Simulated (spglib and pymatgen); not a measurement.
```cif
data_Co2Si2Tb2
_chemical_formula_sum 'Tb2 Co2 Si2'
_space_group_name_H-M_alt 'P4/nmm :1'
_space_group_IT_number 129
_space_group_name_Hall 'P 4ab 2ab -1ab'
_cell_length_a 4.01780
_cell_length_b 4.01780
_cell_length_c 6.52487
_cell_angle_alpha 90.000
_cell_angle_beta 90.000
_cell_angle_gamma 90.000
loop_
_space_group_symop_operation_xyz
  'x, y, z'
  '-y+1/2, x+1/2, z'
  '-x, -y, z'
  'y+1/2, -x+1/2, z'
  'x+1/2, -y+1/2, -z'
  '-y, -x, -z'
  '-x+1/2, y+1/2, -z'
  'y, x, -z'
  '-x+1/2, -y+1/2, -z'
  'y, -x, -z'
  'x+1/2, y+1/2, -z'
  '-y, x, -z'
  '-x, y, z'
  'y+1/2, x+1/2, z'
  'x, -y, z'
  '-y+1/2, -x+1/2, z'
loop_
_atom_site_label
_atom_site_type_symbol
_atom_site_symmetry_multiplicity
_atom_site_Wyckoff_symbol
_atom_site_fract_x
_atom_site_fract_y
_atom_site_fract_z
_atom_site_occupancy
Tb1 Tb 2 c 0.00000 0.50000 0.31293 1
Co1 Co 2 a 0.00000 0.00000 0.00000 1
Si1 Si 2 c 0.50000 0.00000 0.18104 1
```

What layers does a cut along (101) meet, and what is the surface unit cell?

Surface mesh 4.018 Å × 7.663 Å, angle 90.0°, area 30.79 Å². The stacking repeats (up to a lateral shift) every 3.421 Å. Layers (atoms within 0.1 Å grouped), per mesh:

```json
[
 {"layer": "1", "height (Å)": "0.00", "atoms": "Tb", "gap to next (Å)": "0.43"},
 {"layer": "2", "height (Å)": "0.43", "atoms": "Tb", "gap to next (Å)": "0.64"},
 {"layer": "3", "height (Å)": "1.07", "atoms": "Co", "gap to next (Å)": "0.62"},
 {"layer": "4", "height (Å)": "1.69", "atoms": "Si", "gap to next (Å)": "0.47"},
 {"layer": "5", "height (Å)": "2.16", "atoms": "Si", "gap to next (Å)": "0.62"},
 {"layer": "6", "height (Å)": "2.78", "atoms": "Co", "gap to next (Å)": "0.64"}
]
```

Structure: Materials Project mp-21203, relaxed with DFT. By spglib and pymatgen, symprec 0.01 Å.
